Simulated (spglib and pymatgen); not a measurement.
```
CELL_PARAMETERS angstrom
      7.58508     0.00000     0.00000
     -3.79254     6.56887     0.00000
      0.00000     0.00000     4.14185
ATOMIC_POSITIONS crystal
  Pr 0.41362 0.41362 0.00000
  Pr 0.00000 0.58638 0.00000
  Pr 0.58638 0.00000 0.00000
  Mg 0.00000 0.23726 0.50000
  Mg 0.23726 0.00000 0.50000
  Mg 0.76274 0.76274 0.50000
  Pt 0.00000 0.00000 0.00000
  Pt 0.66667 0.33333 0.50000
  Pt 0.33333 0.66667 0.50000
```

**Question.** Give the reciprocal lattice vectors (with 2π) and the volume of the Brillouin zone.

**Answer.** rows in 1/Å:
```
0.8284  0.4783  0.0000
0.0000  0.9565  0.0000
0.0000  0.0000  1.5170
```

Zone volume 1.202 Å⁻³.

**Question.** Reduce the Γ-centred 4×4×6 Monkhorst–Pack mesh by symmetry and time reversal: how many points are left?

**Answer.** 16 of 96.

Coordinates from mp-16644 of the Materials Project (computed, not measured). By spglib and pymatgen, symprec 0.01 Å.
